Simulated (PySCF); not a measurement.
Precursor series Zr F-OH. All species are isolated molecules in the gas phase. One relaxed conformer stands for each flexible species; it need not be the lowest.

The HOMO–LUMO gap from two functionals at the same geometries (r2SCAN-D4/def2-SVP), both in PySCF: PBE-D3(BJ)/def2-TZVP and TPSSh-D3(BJ)/def2-TZVP. 

| species | PBE-D3(BJ)/def2-TZVP (eV) | TPSSh-D3(BJ)/def2-TZVP (eV) |
|---|---|---|
| 0 of 4 F replaced by OH | 7.89 | 9.28 |
| 1 of 4 F replaced by OH ([Zr(F)3(OH)]) | 6.85 | 8.12 |
| 2 of 4 F replaced by OH ([Zr(F)2(OH)2]) | 6.75 | 8.00 |
| 3 of 4 F replaced by OH ([Zr(F)(OH)3]) | 6.38 | 7.57 |
| 4 of 4 F replaced by OH ([Zr(OH)4]) | 6.15 | 7.34 |

Over these rows, drawn at random from the members with no instability flagged (it was tested for open shells, ions and some series alone), PBE minus TPSSh-D3(BJ): mean -1.26 eV, from -1.39 eV to -1.18 eV.
